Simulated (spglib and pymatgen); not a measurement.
## CsEr₂Cu₃S₅ in Cmcm

Space group Cmcm (No. 63); a = 3.9456 Å, b = 14.0524 Å, c = 16.7025 Å, α = β = γ = 90.00°

```
atom  site  symmetry       x       y       z
----  ----  --------  ------  ------  ------
Cs      4c       m2m  0.0000  0.0638  0.7500
Er      8f       m..  0.0000  0.1921  0.0918
Cu      8f       m..  0.0000  0.4157  0.0361
Cu      4c       m2m  0.0000  0.6561  0.2500
S       8f       m..  0.0000  0.1702  0.5682
S       8f       m..  0.0000  0.5628  0.1085
S       4c       m2m  0.0000  0.2316  0.2500
```

**Question.** How many optical modes are there at Γ, of which symmetry, and which show in IR and Raman spectra?

**Answer.** Point group mmm, 22 atoms in the primitive cell, 66 modes. Γ = 11Ag + 7B1g + 4B2g + 11B3g + 4Au + 11B1u + 11B2u + 7B3u. Acoustic: B1u + B2u + B3u. IR active: 10B1u + 10B2u + 6B3u. Raman active: 11Ag + 7B1g + 4B2g + 11B3g. Silent: 4Au. (Labels as in phonopy's character tables, standard setting.)

**Question.** Which tensor components does the point group allow?

**Answer.** 
```
Property                                                                               Result
------------------------  -------------------------------------------------------------------
Point group                                                                               mmm
Centre of inversion                                                                       yes
Chiral (Sohncke) group                                                                     no
Spontaneous polarisation                                                            forbidden
Dielectric tensor                                       3 independent; non-zero ε11, ε22, ε33
Piezoelectric tensor                                                                 all zero
Elastic tensor            9 independent; non-zero C11, C12, C13, C22, C23, C33, C44, C55, C66
```

(Cartesian frame: a along x, b in the xy plane; Voigt indices.)

Coordinates from mp-18540 of the Materials Project (computed, not measured). Analysis: spglib and pymatgen, 0.01 Å.
